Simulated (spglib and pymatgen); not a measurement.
Data:

```xyz
30
Lattice="6.8525 0.0000 0.0000 1.7743 6.8332 0.0000 3.1853 -0.3217 9.0517" Properties=species:S:1:pos:R:3 pbc="T T T"
K      8.5525    -0.0036     7.5410
K      3.2596     6.5151     1.5107
Na     4.7637     4.7000     4.4380
Na     7.0484     1.8115     4.6136
Na     6.8268     3.9055     1.5288
Na     4.9852     2.6060     7.5229
P      3.4201     3.0522     1.7750
P      8.3920     3.4593     7.2767
P      8.2175     4.9917     4.7675
P      3.5946     1.5198     4.2842
P      5.1690     0.7419     1.9660
P      6.6431     5.7696     7.0857
O      4.4720     4.0754     2.0946
O      7.3401     2.4361     6.9571
O      4.1152     1.7009     1.1496
O      7.6969     4.8106     7.9021
O      2.8122     2.4369     3.1681
O      8.9998     4.0746     5.8836
O      4.2636     0.3861     3.2858
O      7.5485     6.1253     5.7659
O      2.2607     3.4084     0.9025
O      9.5513     3.1030     8.1492
O      6.3889     1.5292     2.3471
O      5.4232     4.9823     6.7046
O      7.1328     4.2003     4.0977
O      4.6792     2.3112     4.9540
O      9.2809     5.6750     3.9800
O      2.5311     0.8365     5.0717
O      4.7132     0.1869     7.8922
O      7.0989     6.3246     1.1595
```

**Question.** Reduce this cell to its standard setting and name the space group.

**Answer.** Triclinic, point group -1, Pearson symbol aP30; the primitive cell holds 30 atoms. Sites, in one of the equivalent choices of origin:

Space group P-1 (No. 2); a = 6.8525 Å, b = 7.0598 Å, c = 9.6012 Å, α = 87.08°, β = 70.62°, γ = 75.44°

| atom | site | symmetry | x | y | z |
|---|---|---|---|---|---|
| K | 2i | 1 | 0.1492 | 0.9613 | 0.1669 |
| Na | 2i | 1 | 0.2832 | 0.7109 | 0.4903 |
| Na | 2i | 1 | 0.2323 | 0.4205 | 0.8311 |
| P | 2i | 1 | 0.2899 | 0.4559 | 0.1961 |
| P | 2i | 1 | 0.2412 | 0.2447 | 0.4733 |
| P | 2i | 1 | 0.6226 | 0.1188 | 0.2172 |
| O | 2i | 1 | 0.3878 | 0.6073 | 0.2314 |
| O | 2i | 1 | 0.4755 | 0.2549 | 0.1270 |
| O | 2i | 1 | 0.1511 | 0.3731 | 0.3500 |
| O | 2i | 1 | 0.4344 | 0.0736 | 0.3630 |
| O | 2i | 1 | 0.1532 | 0.5035 | 0.0997 |
| O | 2i | 1 | 0.7507 | 0.2360 | 0.2593 |
| O | 2i | 1 | 0.3342 | 0.3640 | 0.5473 |
| O | 2i | 1 | 0.0704 | 0.1488 | 0.5603 |
| O | 2i | 1 | 0.2648 | 0.0684 | 0.8719 |

The structure is the DFT-relaxed one (GGA, GGA+U or r2SCAN) of Materials Project entry mp-17889. Worked out with spglib and pymatgen to 0.01 Å.
